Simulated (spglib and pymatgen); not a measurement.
SnH8(NCl3)2 structure problem

A powder of SnH$_{8}$(NCl$_{3}$)$_{2}$ is cubic.

Simulated powder pattern, Cu Kα, λ = 1.54184 Å (kinematic, ideal powder, no thermal factors, no anomalous dispersion; the 18 strongest lines at most, above 1 %, up to 2θ = 90°):

```csv
2θ (°),I/Imax (%)
15.14,100
17.50,71
24.84,18
29.22,44
30.55,18
35.42,67
38.72,17
39.77,39
46.55,23
50.96,41
53.48,20
54.30,19
63.59,13
65.79,12
66.52,8.8
71.49,8.8
77.68,11
85.72,17
```

Assign Miller indices and find the cell.

With 1/d² = (h² + k² + l²)/a², the values of sin²θ stand in the ratios 3 : 4 : 8 : 11 : 12 : 16 : 19 : 20 : 27 : 32 : 35 : 36 : 48 : 51 : 52 : 59 : 68 : 80. Centring F, a = b = c = 10.137 Å, α = β = γ = 90.00°. Lines: 15.14° (111), 17.50° (200), 24.84° (220), 29.22° (311), 30.55° (222), 35.42° (400), 38.72° (331), 39.77° (420), 46.55° (511)+(333), 50.96° (440), 53.48° (531), 54.30° (442)+(600), 63.59° (444), 65.79° (551)+(711), 66.52° (640), 71.49° (553)+(731), 77.68° (644)+(820), 85.72° (840). The structure behind the pattern has space group Fm-3m (No. 225); the lines alone need not fix it.

The structure is the DFT-relaxed one (GGA, GGA+U or r2SCAN) of Materials Project entry mp-696275. Worked out with spglib and pymatgen to 0.01 Å.
